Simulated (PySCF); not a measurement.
Gas-phase reaction: O2 + 4 H → 2 H2O

Method: PySCF energies plus ideal-gas RRHO corrections (1 bar). The comparison is the NASA 1993 polynomial table, which mixes measured and estimated data. † marks an energy on the PBE0/def2-TZVP geometry and frequencies; other levels use their own. 6-31G* has spherical d functions here. Open shells (unrestricted): O2 (multiplicity 3), H (multiplicity 2); the rest are closed-shell singlets. B3LYP is the form with VWN-RPA correlation. For this reaction the table lies outside the span of B3LYP, CCSD(T), M06-2X, MP2, PBE0, r2SCAN, ωB97M-V, ωB97X-V in their largest bases here; which side is off was not settled.

Levels: a) PBE0/def2-QZVP†; b) HF/def2-TZVP†; c) ωB97M-V/def2-TZVP†; d) B3LYP/6-31G*; e) PBE/def2-TZVP†.

Task: Order the levels by the distance of their ΔH°(298 K) from the table for this reaction, closest first.

Result: c (+48 kJ), a (+67 kJ), e (+114 kJ), d (+140 kJ), b (+307 kJ)

The table gives -1356 kJ. The order holds for this reaction alone, and for the 1993 entries, some of which have been revised since.
